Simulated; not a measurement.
A set of cells, compared by their volume per atom.

Cell A: Al2Cu (Fm-3m), 3 atoms in the cell; this is a cell whose start was taken from, or built on, an entry of a structure database, and that this text hasn't matched to a measured one; spin state with PBE: run without spin, k-point mesh 16×16×16 on the run's own vectors.
```
Al2Cu
1.0
    2.04494     2.04494    -2.89194
   -2.04494     2.04494     2.89194
    2.04494    -2.04494     2.89194
Al Cu
2 1
Direct
  0.50000   0.25000   0.75000
  0.50000   0.75000   0.25000
  0.00000   0.50000   0.50000
```

Cell B: Al2Cu (I4/mcm), 6 atoms in the cell; spin state with PBE: run without spin, k-point mesh 12×12×12 on the run's own vectors.
```xyz
6
Lattice="0.0000 0.0000 4.8737 -3.0303 3.0303 2.4368 -3.0303 -3.0303 2.4368" Properties=species:S:1:pos:R:3 pbc="T T T"
Cu     0.0000     0.0000     1.2184
Cu     0.0000     0.0000     3.6553
Al    -2.0705     0.9598     2.4368
Al    -3.9901     0.9598     4.8737
Al    -3.9901    -0.9598     7.3105
Al    -2.0705    -0.9598     4.8737
```

Computed with an electronic-structure code (plane waves, PAW), the program's default PAW set. Each column's cells are at rest at that level. The structures are the rest points that the relaxations reached, not proven lowest. The meshes named are those of the closing points.

Values (Å³):

```
cell    PBE  r2SCAN (own geometry)
----  -----  ---------------------
A     16.12                  15.71
B     14.92                  14.40
```

With PBE the value of A exceeds that of B by 1.2 Å³. With r2SCAN (own geometry) the value of A exceeds that of B by 1.31 Å³.

The program is an electronic-structure code.
